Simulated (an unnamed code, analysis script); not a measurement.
Computed results, one entry a study.

```
MnPt: energy against the total moment
1.0
     2.83000    0.00000    0.00000
     0.00000    2.83000    0.00000
     0.00000    0.00000    3.66000
Mn Pt
1 1
Direct
  0.00000 0.00000 0.00000
  0.50000 0.50000 0.50000
# method: PBE, PAW set soft_2; collinear runs at fixed total moment and in a field on the spins (and 5 further levels or steps)
# program: the unnamed code and analysis script 1
# settings of one run: cutoff 420 eV, 14×14×11 k-mesh, Fermi-Dirac occupations, smearing width 0.05 eV
# notes: Among the fixed moments, E(M) falls 896 meV below the state without spin and is lowest near 3.889 μB on this grid.
# state of the free run: ferromagnetic
# net moment of the free run: 4.17 μB
# energy of the free run from the state without spin: -919 meV a cell
# lowest of the fixed moments tried: M = 3.889 μB, -896 meV
# dM/dB between 0 and 300 T: 0.0858 μB a cell per 1000 T
```

Measured cost of this study's runs, whether or not they are used above (unnamed code, MnPt, 2 atoms, cutoff 420 eV), on shared hosts:

| run | level | k-mesh | hardware | runs | wall time |
| --- | --- | --- | --- | --- | --- |
| SCF | PBE, spin-polarised | 14×14×11 | 2 threads of Arm Neoverse V1 | 1 | 11 s |
| SCF | PBE, spin-polarised | 12×12×10 | 1 thread of Arm Neoverse V1 | 1 | 20 s |
| SCF, from a saved state | PBE, spin-polarised | 14×14×11 | 2 threads of Arm Neoverse V1 | 1 | 7 s |
| SCF | PBE | 14×14×11 | 1 thread of Arm Neoverse V1 | 2 | 4.8 s each |
| SCF | PBE, spin-polarised | 14×14×11 | 1 thread of Arm Neoverse V1 | 13 | 18 to 57 s each |

Each time is that of one step. Some steps read the files of earlier runs, which need not all be listed here.

[Logs and program files are shortened in this print: banners, set-up blocks, solver, clock and traceback lines can be left out without a mark of their own.]

[Logs are printed without paths, hosts, clocks, repeated set-up lines and the standing remarks that a program may print on its own settings, such as how far it seeks lower states.]

[Hosts, paths, dates, database ids (printed as entryN), source tags and the programs' standing remarks are cut or masked in the printed files.]
